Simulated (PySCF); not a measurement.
Gas-phase reaction: 3 HBNH ⇌ B + 2 BH₃ + 3 N

Method: PySCF energies (xtb for GFN2) plus ideal-gas RRHO corrections (1 bar). † marks an energy on the PBE0/def2-TZVP geometry and frequencies; other levels use their own. MP2 freezes the core. 6-31G* has spherical d functions here. Open shells (unrestricted): B (multiplicity 2, electronic degeneracy 6), N (multiplicity 4); the rest are closed-shell singlets. GFN2 has no spin-polarisation term. Spin-orbit splitting is ignored; it lowers the true energy and changes the entropy of B. B3LYP is the form with VWN-RPA correlation. HBNH: computed as isolated molecules; such fragments, hydroxides, amides, oligomers or adducts are transient or little studied in the gas. MP2 isn't extrapolated to the basis-set limit; its ΔH°(298 K) is 1992.8 kJ in def2-SVP and 2057.4 kJ in def2-TZVPP. The harmonic model lacks anharmonicity and excited electronic states, which grow with temperature; levels with a mode under 35 cm⁻¹ are left out.

| level | ΔE electronic, kJ | ΔH°(298 K), kJ | ΔS°(298 K), J/K | ΔG°(1800 K), kJ |
|---|---|---|---|---|
| B3LYP/6-31G* | 2027 | 1980 | 361 | 1323 |
| B3LYP/def2-TZVP† | 2112 | 2064 | 360 | 1408 |
| BLYP/def2-TZVP† | 2183 | 2135 | 360 | 1479 |
| GFN2-xTB | 3324 | 3278 | 354 | 2633 |
| HF/def2-TZVP† | 1167 | 1119 | 360 | 463 |
| M06-2X/def2-TZVP† | 2097 | 2049 | 360 | 1393 |
| MP2/def2-SVP† | 2041 | 1993 | 360 | 1336 |
| PBE/def2-TZVP† | 2246 | 2198 | 360 | 1542 |
| PBE0/def2-TZVP | 2105 | 2056 | 360 | 1400 |
ΔH° is lowest at HF/def2-TZVP† and highest at GFN2-xTB. No reference value is set beside these.
